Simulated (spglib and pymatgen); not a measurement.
# KCoN structure problem

An unreduced description of a crystal follows.

```cif
data_Co4K4N4
_chemical_formula_sum 'Co4 K4 N4'
_space_group_name_H-M_alt 'P 1'
_space_group_IT_number 1
_cell_length_a 7.20124
_cell_length_b 6.30457
_cell_length_c 10.86391
_cell_angle_alpha 90.000
_cell_angle_beta 81.095
_cell_angle_gamma 28.898
loop_
_space_group_symop_operation_xyz
  'x, y, z'
loop_
_atom_site_label
_atom_site_type_symbol
_atom_site_fract_x
_atom_site_fract_y
_atom_site_fract_z
_atom_site_occupancy
Co1 Co 0.21504 0.00887 0.43671 1
Co2 Co 0.71504 0.20959 0.93671 1
Co3 Co 0.62802 0.79661 0.52373 1
Co4 Co 0.12802 0.59589 0.02373 1
K1 K 0.00704 0.23967 0.14471 1
K2 K 0.50704 0.39479 0.64471 1
K3 K 0.83602 0.56581 0.81573 1
K4 K 0.33602 0.41069 0.31573 1
N1 N 0.23570 0.74113 0.91605 1
N2 N 0.73570 0.43601 0.41605 1
N3 N 0.10736 0.36947 0.54439 1
N4 N 0.60736 0.06435 0.04439 1
```

### Question
Find the space group, the conventional cell and the occupied Wyckoff positions.

### Answer
Orthorhombic, point group mmm, Pearson symbol oP12; the primitive cell holds 12 atoms. Sites, in one of the equivalent choices of origin:

Space group Pnma (No. 62); a = 10.291 Å, b = 3.480 Å, c = 6.305 Å, α = β = γ = 90.00°

| atom | site | symmetry | x | y | z |
|---|---|---|---|---|---|
| K | 4c | .m. | 0.1645 | 0.2500 | 0.4224 |
| Co | 4c | .m. | 0.0435 | 0.2500 | 0.8996 |
| N | 4c | .m. | 0.4358 | 0.2500 | 0.3474 |

Structure: Materials Project mp-1029444, relaxed with DFT. Analysis: spglib and pymatgen, 0.01 Å.
